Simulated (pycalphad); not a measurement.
**Effect of Mg content in Cu-Mg**

CALPHAD calculation (pycalphad, COST 507 light-alloy database (1999)), 1 atm. The data set is of 1999 and partly superseded. Phase fractions are per mole of atoms. Diffusion is slow at the low end, where real alloys seldom reach equilibrium.

Q: One of these alloys has its liquidus at 799 °C, its solidus at 740 °C, and holds LAVES_C15 0.95, fcc 0.05 at 177 °C. Which?
(A) Cu-63.1Mg (at.%)
(B) Cu-31.55Mg (at.%)
(C) Cu-15.78Mg (at.%)

A: B, Cu-31.55Mg (at.%). The others: Cu-15.78Mg (at.%), liquidus 828, solidus 725; Cu-63.1Mg (at.%), liquidus 564, solidus 552

Database names, with the compositions (at.%) that they take in these runs: LAVES_C15: Cu 64-69 Mg 31-36.
